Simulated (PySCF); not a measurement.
Isomers of C3H4O. Isolated molecules, 0 K electronic values unless said otherwise. One relaxed conformer stands for each flexible species; it need not be the lowest. Strings in code marks are SMILES.

The HOMO from two functionals at the same geometries (B3LYP-D3(BJ)/def2-TZVP), both in PySCF: PBE-D3(BJ)/def2-TZVP and B3LYP-D3(BJ)/def2-TZVP. B3LYP has the VWN-RPA correlation part, as in Gaussian. 

```csv
species,PBE-D3(BJ)/def2-TZVP (eV),B3LYP-D3(BJ)/def2-TZVP (eV)
`C1[C@H]2O[C@H]21`,-5.22,-6.48
`C#CCO`,-6.49,-7.69
`OC1=CC1` (H–O–C–C torsion 180°),-5.37,-6.36
`O1C=C1C`,-4.26,-5.48
```

Over these rows, drawn at random from the members with no instability flagged (it was tested for open shells, ions and some series alone), PBE minus B3LYP-D3(BJ): mean +1.17 eV, from +0.99 eV to +1.26 eV.
